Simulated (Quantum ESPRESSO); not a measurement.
```xyz
10
Lattice="0.0000 6.3658 6.3658 6.3658 0.0000 6.3658 6.3658 6.3658 0.0000" Properties=species:S:1:pos:R:3 pbc="T T T"
Rb     9.5488     9.5488     9.5488
Rb     3.1829     3.1829     3.1829
Y      0.0000     0.0000     0.0000
In     6.3658     6.3658     6.3658
I      3.0294     6.3658     6.3658
I      9.7023     6.3658     6.3658
I      6.3658     3.0294     6.3658
I      6.3658     9.7023     6.3658
I      6.3658     6.3658     3.0294
I      6.3658     6.3658     9.7023
```
The geometry is a computed Materials Project entry, not a measured one. It is Rb2YInI6 in Fm-3m; whether this form has been observed was not checked. Stability against distortions was not tested. The run has no spin polarisation.

A lattice sum over point charges, one formal value an element (Rb +1, Y +3, In +1, I -1), with no Sternheimer factor, costs far less than a self-consistent run. Taken along the main axis of each site's self-consistent tensor, it gives:

```tsv
site	V along that axis, point charges (a.u.)
I (atoms 5, 6, 7, 8, 9, 10)	0.028
```

### Question
How do the values of PBE PAW (JTH datasets; density from pw.x of a modified build of Quantum ESPRESSO, gradients reconstructed from it by a script) compare?

### Answer
```tsv
site	Vzz, PAW (a.u.)	PAW over point charges
I	2.031	73
```
  Cores are frozen. I had no test against all-electron runs. Spin–orbit coupling is left out, a limit on I.
